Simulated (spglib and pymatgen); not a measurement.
Space group P2₁2₁2₁ (No. 19); a = 6.876 Å, b = 7.012 Å, c = 7.013 Å, α = β = γ = 90.00°

```tsv
atom	site	symmetry	x	y	z
Si	4a	1	0.7493	0.2564	0.1951
Si	4a	1	0.4923	0.4449	0.4956
O	4a	1	0.0587	0.1800	0.6863
O	4a	1	0.0754	0.6963	0.1643
O	4a	1	0.6897	0.0791	0.0605
O	4a	1	0.8231	0.4303	0.0638
```

All O atoms are moved by 0.15 Å along [001], the rest is kept.

Problem. Give the symmetry of the changed crystal and its independent sites.

Solution. Monoclinic, point group 2 (order 2, from 4), Pearson symbol mP24. (No energy is implied.) Sites in one of the equivalent settings:

Space group P2₁ (No. 4); a = 6.8758 Å, b = 7.0126 Å, c = 7.0117 Å, α = 90.00°, β = 90.00°, γ = 90.00°

| atom | site | symmetry | x | y | z |
|---|---|---|---|---|---|
| Si | 2a | 1 | 0.5007 | 0.3049 | 0.7436 |
| Si | 2a | 1 | 0.9993 | 0.1951 | 0.2436 |
| Si | 2a | 1 | 0.2423 | 0.5044 | 0.4449 |
| Si | 2a | 1 | 0.7423 | 0.4956 | 0.0551 |
| O | 2a | 1 | 0.8087 | 0.2923 | 0.1800 |
| O | 2a | 1 | 0.3087 | 0.6649 | 0.3200 |
| O | 2a | 1 | 0.3254 | 0.1429 | 0.8037 |
| O | 2a | 1 | 0.1746 | 0.3143 | 0.3037 |
| O | 2a | 1 | 0.4397 | 0.9181 | 0.0791 |
| O | 2a | 1 | 0.0603 | 0.5391 | 0.5791 |
| O | 2a | 1 | 0.0731 | 0.0424 | 0.0697 |
| O | 2a | 1 | 0.4269 | 0.4148 | 0.5697 |

Structure: Materials Project mp-556961, relaxed with DFT. (spglib and pymatgen; tolerance 0.01 Å.)
